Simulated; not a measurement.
DFT, PBE, plane waves, the program's default PAW files, spin-polarised: Ni(111) slab of 6 layers, 1x1, O adatom, atoms displaced (Ni6O), unrelaxed, 7 atoms, spin-polarised from a ferromagnetic start (1 μB on Ni). Basis and mesh were picked for this test and aren't claimed converged.

| Quantity | Value |
|---|---|
| cell | 2.49, 2.49, 21.77 Å; 90, 90, 60° |
| distance to the nearest atom | 2.02 to 2.47 Å |
| task | single point |
| k mesh | 10×10×1 |
| hamiltonian.xc | pbe |
| kind of files | paw |
| scf.occupations.method | fermi_dirac |
| scf.occupations.width | 0.1 eV |
| output.forces | true |
| magnetization.spin_polarized | true |
| binding of workers (--pin) | off |
| k-point pools (--kpoint-pools) | 1 |
| memory maximum (--max-ram) | 8GiB |
| accuracy | medium (default) |
| basis.precision | auto (default) |
| basis.xc_grid | 2 (default) |
| scf.eigensolver.kind | auto (default) |
| scf.convergence.dr2_threshold | 1e-07 (default) |
| scf.lower_state_search | light (default) |
| k-points after symmetry (for each spin) | 52 |
| bands at the start | 72 |
| electrons | 114 |
| plane waves at Γ | 2203 |
| cutoff (eV) | 420 |
| FFT grid | 18×18×150 |
| symmetry operations | 1 |

One run each.

All on 4 threads. Base settings, kept where nothing else is said: scf.mixing.algorithm = auto (default), scf.mixing.preconditioner = auto (default) (scf.mixing.beta not set). The settings tried:
- scf.mixing.preconditioner = none
- scf.mixing.algorithm = broyden, scf.mixing.beta = 0.3
- scf.mixing.algorithm = broyden, scf.mixing.preconditioner = kerker
- scf.mixing.algorithm = broyden, scf.mixing.beta = 0.7
- scf.mixing.preconditioner = kerker
- scf.mixing.algorithm = msr1
- scf.mixing.algorithm = broyden, scf.mixing.preconditioner = none
- the base settings
- scf.mixing.algorithm = broyden, scf.mixing.beta = 0.1
- scf.mixing.preconditioner = local_kerker
- scf.mixing.preconditioner = kerker_dos
- scf.mixing.algorithm = broyden
- scf.mixing.preconditioner = ldos
- scf.mixing.algorithm = anderson

Problem. Which settings need the fewest SCF iterations, which the most, and do any fail to converge?

Solution. Fewest SCF iterations, with those close behind: scf.mixing.algorithm = broyden, scf.mixing.beta = 0.7 (19); the base settings (20); scf.mixing.algorithm = msr1 (20); scf.mixing.preconditioner = ldos (20). Most among those that reach the base run's result: scf.mixing.preconditioner = kerker_dos (72). All converged. In the base run the program took: scf.mixing.algorithm MSR1, scf.mixing.preconditioner LDOS, scf.eigensolver.kind band_cg, --slots 4.

| setting | SCF iterations | applications of H to a band | end |
|---|---|---|---|
| scf.mixing.algorithm = broyden, scf.mixing.beta = 0.7 | 19 | 295771 | converged, no check of stability |
| the base settings | 20 | 284523 | converged |
| scf.mixing.algorithm = msr1 | 20 | 284523 | converged |
| scf.mixing.preconditioner = ldos | 20 | 284523 | converged |
| scf.mixing.algorithm = broyden | 24 | 329916 | converged, no check of stability |
| scf.mixing.algorithm = anderson | 24 | 331749 | converged, no check of stability |
| scf.mixing.algorithm = broyden, scf.mixing.beta = 0.3 | 24 | 329916 | converged, no check of stability |
| scf.mixing.preconditioner = local_kerker | 34 | 387057 | converged |
| scf.mixing.algorithm = broyden, scf.mixing.preconditioner = none | 39 | 459139 | converged, no check of stability |
| scf.mixing.preconditioner = none | 46 | 484321 | converged |
| scf.mixing.algorithm = broyden, scf.mixing.preconditioner = kerker | 49 | 2355052 | converged, no check of stability |
| scf.mixing.algorithm = broyden, scf.mixing.beta = 0.1 | 50 | 609061 | converged, no check of stability |
| scf.mixing.preconditioner = kerker | 56 | 566958 | converged |
| scf.mixing.preconditioner = kerker_dos | 72 | 2224223 | converged, no check of stability |

11 planned settings were not run, for want of time.

Keys are those of the program.
